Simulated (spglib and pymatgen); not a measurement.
```cif
data_Hf2I6
_chemical_formula_sum 'Hf2 I6'
_space_group_name_H-M_alt 'P63/mcm'
_space_group_IT_number 193
_space_group_name_Hall '-P 6c 2'
_cell_length_a 7.62796
_cell_length_b 7.62796
_cell_length_c 6.46947
_cell_angle_alpha 90.000
_cell_angle_beta 90.000
_cell_angle_gamma 120.000
loop_
_atom_site_label
_atom_site_type_symbol
_atom_site_symmetry_multiplicity
_atom_site_Wyckoff_symbol
_atom_site_fract_x
_atom_site_fract_y
_atom_site_fract_z
_atom_site_occupancy
Hf1 Hf 2 b 0.00000 0.00000 0.00000 1
I1 I 6 g 0.31345 0.31345 0.75000 1
```

How many optical modes are there at Γ, of which symmetry, and which show in IR and Raman spectra?

Point group 6/mmm, 8 atoms in the primitive cell, 24 modes. Γ = A1g + A2g + B2g + E1g + 2E2g + 2A2u + 2B1u + B2u + 3E1u + 2E2u. Acoustic: A2u + E1u. IR active: A2u + 2E1u. Raman active: A1g + E1g + 2E2g. Silent: A2g + B2g + 2B1u + B2u + 2E2u. (Labels as in phonopy's character tables, standard setting.)

Can this crystal be polar, piezoelectric or chiral, and how many independent tensor components has it?


| Item | Value |
|---|---|
| Point group | 6/mmm |
| Centre of inversion | yes |
| Chiral (Sohncke) group | no |
| Spontaneous polarisation | forbidden |
| Dielectric tensor | 2 independent; non-zero ε11, ε22, ε33 |
| Piezoelectric tensor | all zero |
| Elastic tensor | 5 independent; non-zero C11, C12, C13, C22, C23, C33, C44, C55, C66 |

(Cartesian frame: a along x, b in the xy plane; Voigt indices.)

Coordinates from mp-568002 of the Materials Project (computed, not measured). By spglib and pymatgen, symprec 0.01 Å.
